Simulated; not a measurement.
Computed r_e less measured (Å) for six diatomics. No spin–orbit coupling or, up to Kr, relativity; singlets restricted; seven-point fits. Beyond Kr cores are replaced by def2 potentials. Molecules enter only in the measured spin, and nearly tied states (pairs from groups 13 to 15) stay out.

| molecule | measured | B97M-V/def2-TZVPP | GFN2-xTB | SVWN5/def2-TZVPP | BHLYP/def2-TZVPP | CCSD/def2-QZVPP |
|---|---|---|---|---|---|---|
| P2 (2S+1 = 1) | 1.893 | -0.010 | 0.028 | -0.002 | -0.028 | -0.007 |
| AlH (2S+1 = 1) | 1.648 | 0.013 | -0.035 | 0.031 | -0.002 | 0.001 |
| ClO (2S+1 = 2) | 1.570 | 0.003 | -0.030 | -0.015 | -0.006 | -0.001 |
| AlS (2S+1 = 2) | 2.029 | -0.001 | 0.044 | 0.001 | 0.000 | 0.004 |
| MgCl (2S+1 = 2) | 2.199 | 0.010 | -0.036 | 0.000 | 0.008 | 0.000 |
| NH (2S+1 = 3) | 1.036 | -0.003 | -0.013 | 0.019 | -0.008 | -0.001 |
| mean absolute |  | 0.007 | 0.031 | 0.011 | 0.009 | 0.003 |
| median absolute |  | 0.007 | 0.032 | 0.008 | 0.007 | 0.001 |

Measured values: Huber and Herzberg (1979), NIST Chemistry WebBook.

How rows were picked: at random from our runs with smooth fits and a measured value in our tables; some table values that conflicted between sources or looked faulty were dropped by hand beforehand; rows aren't gated by the size of their miss. T1 is under 0.05 in all.

Programs: unnamed code, xtb.
